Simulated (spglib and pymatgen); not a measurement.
Space group F-43m (No. 216); a = b = c = 7.6607 Å, α = β = γ = 90.00°

| atom | site | symmetry | x | y | z |
|---|---|---|---|---|---|
| Nd | 4a | -43m | 0.0000 | 0.0000 | 0.0000 |
| In | 4d | -43m | 0.7500 | 0.7500 | 0.7500 |
| Pt | 16e | .3m | 0.3756 | 0.3756 | 0.3756 |

### Question
Describe the stacking of atomic layers parallel to (110) and the surface mesh of an ideal cut.

### Answer
Surface mesh 5.417 Å × 7.661 Å, angle 90.0°, area 41.50 Å². The stacking repeats (up to a lateral shift) every 2.708 Å. Layers (atoms within 0.1 Å grouped), per mesh:

```
layer  height (Å)      atoms  gap to next (Å)
-----  ----------  ---------  ---------------
1            0.01        Pt2             1.35
2            1.36  Pt2 In Nd             1.35
```

Structure: Materials Project mp-1071890, relaxed with DFT. Worked out with spglib and pymatgen to 0.01 Å.
